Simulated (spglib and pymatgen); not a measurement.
# TlPPt$_{5}$: one structure

Space group P4/mmm (No. 123); a = 3.9757 Å, b = 3.9757 Å, c = 7.1538 Å, α = 90.00°, β = 90.00°, γ = 90.00°

| atom | site | symmetry | x | y | z |
|---|---|---|---|---|---|
| Tl | 1c | 4/mmm | 0.5000 | 0.5000 | 0.0000 |
| P | 1b | 4/mmm | 0.0000 | 0.0000 | 0.5000 |
| Pt | 4i | 2mm. | 0.0000 | 0.5000 | 0.3030 |
| Pt | 1a | 4/mmm | 0.0000 | 0.0000 | 0.0000 |

Question: Which reflections appear in the electron diffraction pattern down [110]?

Answer: one of each Friedel pair, out to 0.71 1/Å (kinematic intensities, thin crystal, no double diffraction; above 0.5 % of the strongest):

```json
[
 {"hkl": "001", "g (1/Å)": "0.140", "d (Å)": "7.154", "I (%)": "0.7"},
 {"hkl": "002", "g (1/Å)": "0.280", "d (Å)": "3.577", "I (%)": "2.2"},
 {"hkl": "1 -1 0", "g (1/Å)": "0.356", "d (Å)": "2.811", "I (%)": "10"},
 {"hkl": "1 -1 1", "g (1/Å)": "0.382", "d (Å)": "2.616", "I (%)": "35"},
 {"hkl": "1 -1 -1", "g (1/Å)": "0.382", "d (Å)": "2.616", "I (%)": "35"},
 {"hkl": "003", "g (1/Å)": "0.419", "d (Å)": "2.385", "I (%)": "90"},
 {"hkl": "1 -1 2", "g (1/Å)": "0.452", "d (Å)": "2.210", "I (%)": "100"},
 {"hkl": "1 -1 -2", "g (1/Å)": "0.452", "d (Å)": "2.210", "I (%)": "100"},
 {"hkl": "1 -1 3", "g (1/Å)": "0.550", "d (Å)": "1.818", "I (%)": "6.8"},
 {"hkl": "1 -1 -3", "g (1/Å)": "0.550", "d (Å)": "1.818", "I (%)": "6.8"},
 {"hkl": "004", "g (1/Å)": "0.559", "d (Å)": "1.788", "I (%)": "26"},
 {"hkl": "1 -1 4", "g (1/Å)": "0.663", "d (Å)": "1.509", "I (%)": "3.4"},
 {"hkl": "1 -1 -4", "g (1/Å)": "0.663", "d (Å)": "1.509", "I (%)": "3.4"},
 {"hkl": "005", "g (1/Å)": "0.699", "d (Å)": "1.431", "I (%)": "7.9"},
 {"hkl": "2 -2 0", "g (1/Å)": "0.711", "d (Å)": "1.406", "I (%)": "60"}
]
```

Coordinates from mp-1025383 of the Materials Project (computed, not measured). By spglib and pymatgen, symprec 0.01 Å.
